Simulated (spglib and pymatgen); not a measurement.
Space group P6₃/mmc (No. 194); a = b = 7.6047 Å, c = 7.5140 Å, α = β = 90.00°, γ = 120.00°

```
atom  site  symmetry       x       y       z
----  ----  --------  ------  ------  ------
Al      2a      -3m.  0.0000  0.0000  0.0000
Al      6h       mm2  0.0638  0.5319  0.2500
Al     12k       .m.  0.3879  0.1940  0.0608
Co      2d      -6m2  0.6667  0.3333  0.2500
Co      6h       mm2  0.1270  0.2540  0.2500
```

Question: Decompose the zone-centre vibrations into irreducible representations and say which are IR or Raman active.

Answer: Point group 6/mmm, 28 atoms in the primitive cell, 84 modes. Γ = 4A1g + 3A2g + 5B1g + B2g + 5E1g + 8E2g + A1u + 6A2u + 3B1u + 5B2u + 9E1u + 6E2u. Acoustic: A2u + E1u. IR active: 5A2u + 8E1u. Raman active: 4A1g + 5E1g + 8E2g. Silent: 3A2g + 5B1g + B2g + A1u + 3B1u + 5B2u + 6E2u. (Labels as in phonopy's character tables, standard setting.)

Question: State what symmetry allows for the dielectric, piezoelectric and elastic tensors.

Answer: 
- Point group = 6/mmm
- Centre of inversion = yes
- Chiral (Sohncke) group = no
- Spontaneous polarisation = forbidden
- Dielectric tensor = 2 independent; non-zero ε11, ε22, ε33
- Piezoelectric tensor = all zero
- Elastic tensor = 5 independent; non-zero C11, C12, C13, C22, C23, C33, C44, C55, C66

(Cartesian frame: a along x, b in the xy plane; Voigt indices.)

Structure: Materials Project mp-196, relaxed with DFT. (spglib and pymatgen; tolerance 0.01 Å.)
